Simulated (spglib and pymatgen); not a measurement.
Space group Pm-3m (No. 221); a = b = c = 4.846 Å, α = β = γ = 90.00°

```tsv
atom	site	symmetry	x	y	z
Ca	3c	4/mm.m	0.0000	0.5000	0.5000
Pb	1a	m-3m	0.0000	0.0000	0.0000
O	1b	m-3m	0.5000	0.5000	0.5000
```

Task: Generate every atomic position in the conventional cell.

Result: 5 atoms, in fractional coordinates:

| atom | x | y | z |
|---|---|---|---|
| Ca | 0.0000 | 0.5000 | 0.5000 |
| Ca | 0.5000 | 0.0000 | 0.5000 |
| Ca | 0.5000 | 0.5000 | 0.0000 |
| Pb | 0.0000 | 0.0000 | 0.0000 |
| O | 0.5000 | 0.5000 | 0.5000 |

Coordinates from mp-20273 of the Materials Project (computed, not measured). By spglib and pymatgen, symprec 0.01 Å.
